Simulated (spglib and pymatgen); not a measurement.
Total pair distribution g(r) of the ideal crystal, all pairs weighted alike, broadened by a Gaussian of σ = 0.08 Å:

```
r (Å) | g(r)
      2.1 |  0.00
      2.2 |  0.05
      2.3 | ##### 1.05
      2.4 | ###################### 4.95
      2.5 | ###################### 4.93
      2.6 | ##### 1.04
      2.7 |  0.05
      2.8 |  0.00
      2.9 |  0.00
      3.0 |  0.00
      3.1 |  0.00
      3.2 |  0.00
      3.3 |  0.00
      3.4 |  0.00
      3.5 |  0.00
      3.6 |  0.00
      3.7 |  0.01
      3.8 | # 0.27
      3.9 | ############# 2.86
      4.0 | ############################## 6.83
      4.1 | ################# 3.91
      4.2 | ### 0.70
      4.3 |  0.05
      4.4 |  0.01
      4.5 | # 0.22
      4.6 | ######### 1.95
      4.7 | ################ 3.67
      4.8 | ###### 1.45
      4.9 | # 0.12
      5.0 |  0.00
      5.1 |  0.00
      5.2 |  0.00
      5.3 |  0.00
      5.4 |  0.01
      5.5 | # 0.21
      5.6 | ####### 1.54
      5.7 | ############# 3.01
      5.8 | ####### 1.66
      5.9 | # 0.25
      6.0 | # 0.24
```

Question: Which structure gives this pair distribution?
A. Y2Te3, Fddd, origin choice 1 (No. 70), a = 8.7577 Å, b = 12.3468 Å, c = 26.2002 Å, α = β = γ = 90.00°
B. CdTe, Cmc2₁ (No. 36), a = 4.7211 Å, b = 8.0723 Å, c = 7.6369 Å, α = β = γ = 90.00°
C. BeTe, P6₃mc (No. 186), a = b = 3.9966 Å, c = 6.5868 Å, α = β = 90.00°, γ = 120.00°
D. Te2Mo, P-6m2 (No. 187), a = b = 3.5602 Å, c = 17.5241 Å, α = β = 90.00°, γ = 120.00°

Answer: C, BeTe, P6₃mc (No. 186), a = b = 3.9966 Å, c = 6.5868 Å, α = β = 90.00°, γ = 120.00°

Other candidates: Te2Mo, DFT-relaxed, Materials Project mp-1023935; CdTe, DFT-relaxed, Materials Project mp-685146; Y2Te3, DFT-relaxed, Materials Project mp-1189791.

Structure: Materials Project mp-1183441, relaxed with DFT. Analysis: spglib and pymatgen, 0.01 Å.
